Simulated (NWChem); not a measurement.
```csv
,SMILES,formula,geometry optimised at
A,[SiH3]/N=C/OC,C2H7NOSi,PBE0/def2-SVP
B,O[Si@H](Cl)[GeH3],GeSiH5OCl,PBE0/def2-SVP
C,S[SiH](S)S,SiH4S3,PBE-D3(BJ)/def2-SVP
D,C=C1C[SiH2]O1,C3H6OSi,PBE0/def2-SVP
```

Problem. Rank by dipole moment, lowest first, as NWChem gives it at BHandHLYP/6-31G*. Flexible species stand in one conformer each, which need not be the lowest.

Solution. A (0.90 D), B (1.87 D), D (2.37 D), C (2.63 D)
